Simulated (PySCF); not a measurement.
H4Si2, SMILES [SiH2]=[SiH2]. Coordinates come from a PBE-D3(BJ)/def2-TZVP optimisation.

Computed equilibrium geometry at PBE-D3(BJ)/def2-TZVP (PySCF confirms it by a frequency run) as Cartesian coordinates in Å, and its point group:
point group C2h.
```xyz
6

Si    -1.0843     0.0735     0.0000
Si     1.0843    -0.0735     0.0000
H     -1.8259    -0.3055     1.2398
H     -1.8259    -0.3055    -1.2398
H      1.8259     0.3055    -1.2398
H      1.8259     0.3055     1.2398
```
Charge 0, spin multiplicity 1.
